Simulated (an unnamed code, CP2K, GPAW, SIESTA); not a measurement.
One structure in several programs: Y₂Al₃Si₂ (P1, 7 atoms in the cell)

Self-consistent single point.

```xyz
7
Lattice="5.0784 -2.0202 0.0000 5.0784 2.0202 0.0000 -1.2778 0.0000 6.4825" Properties=species:S:1:pos:R:3 pbc="T T T"
Y      3.0071    -0.0067     4.3733
Y      5.8697    -0.0192     2.1139
Al     5.9415     0.0411     5.6496
Al     2.9485     0.0090     0.8656
Al     0.0084     0.0099    -0.0359
Si     8.7582    -0.0275     2.3351
Si     0.1038    -0.0066     4.1458
```

Shared settings, as the unnamed code writes them: kpoints.mp_grid.grid = 5 5 3; scf.occupations.method = gaussian; scf.occupations.width = 0.1 eV. Potentials and cutoffs stand in the table.

```json
[
 {"code": "unnamed code", "model": "LDA (PW92), PAW files made with PBE", "pressure (GPa)": "-3.51", "largest force (eV/Å)": "0.324", "cutoff": "420 eV"},
 {"code": "GPAW", "model": "LDA (Perdew-Wang 92), GPAW PAW datasets LDA (gpaw-data 1.0.1)", "pressure (GPa)": "-3.51", "largest force (eV/Å)": "0.337", "cutoff": "550 eV"},
 {"code": "SIESTA", "model": "LDA PW92, numerical atomic orbitals DZP, PseudoDojo LDA standard norm-conserving potentials (rewritten from UPF to PSML)", "pressure (GPa)": "-3.74", "largest force (eV/Å)": "0.380", "cutoff": "grid 350 Ry"},
 {"code": "CP2K", "model": "LDA (Pade form), GPW, DZVP-MOLOPT-PBE-GTH basis, GTH-PBE potentials (POTENTIAL_UZH)", "pressure (GPa)": "-1.11", "largest force (eV/Å)": "0.411", "cutoff": "grid 500 Ry"}
]
```

Size of the force on each atom (eV/Å): Sizes of forces hide their directions.

```json
[
 {"code": "unnamed code", "Y1": "0.282", "Y2": "0.315", "Al3": "0.320", "Al4": "0.140", "Al5": "0.273", "Si6": "0.257", "Si7": "0.324"},
 {"code": "GPAW", "Y1": "0.280", "Y2": "0.312", "Al3": "0.322", "Al4": "0.141", "Al5": "0.274", "Si6": "0.266", "Si7": "0.337"},
 {"code": "SIESTA", "Y1": "0.306", "Y2": "0.344", "Al3": "0.328", "Al4": "0.139", "Al5": "0.276", "Si6": "0.299", "Si7": "0.380"},
 {"code": "CP2K", "Y1": "0.295", "Y2": "0.306", "Al3": "0.363", "Al4": "0.164", "Al5": "0.295", "Si6": "0.312", "Si7": "0.411"}
]
```

The spread over the programs that give each value: pressure within 2.63 GPa; largest force within 0.087 eV/Å.

SIESTA and CP2K use small atom-centred bases, whose incompleteness enters pressures, forces and empty levels differently from a plane-wave cutoff. The unnamed code's pressure is given at a fixed set of plane waves, as the other plane-wave codes print theirs. In the pressure, CP2K (by 2.39) lies more than 1 GPa from the median of the plane-wave programs. In the force vectors, CP2K (by 0.087) lies more than 0.08 eV/Å from the median of the plane-wave programs.

The starting cell comes from a database of computed structures (which also holds hypothetical and non-ambient phases and stackings), without a prior relaxation at this level. Its atoms were displaced at random from the sites of space group no. 12.

Keys are those of the unnamed code.
